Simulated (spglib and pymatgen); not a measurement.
Space group Pm-3m (No. 221); a = b = c = 4.989 Å, α = β = γ = 90.00°

```json
[
 {"atom": "Nd", "site": "3c", "symmetry": "4/mm.m", "x": "0.0000", "y": "0.5000", "z": "0.5000"},
 {"atom": "Tl", "site": "1a", "symmetry": "m-3m", "x": "0.0000", "y": "0.0000", "z": "0.0000"}
]
```

Question: What layers does a cut along (211) meet, and what is the surface unit cell?

Answer: Surface mesh 7.055 Å × 8.641 Å, angle 90.0°, area 60.96 Å². The stacking repeats (up to a lateral shift) every 2.037 Å. Layers (atoms within 0.1 Å grouped), per mesh:

```
layer  height (Å)  atoms  gap to next (Å)
-----  ----------  -----  ---------------
1            0.00  Nd Tl             1.02
2            1.02    Nd2             1.02
```

Structure: Materials Project mp-1533, relaxed with DFT. (spglib and pymatgen; tolerance 0.01 Å.)
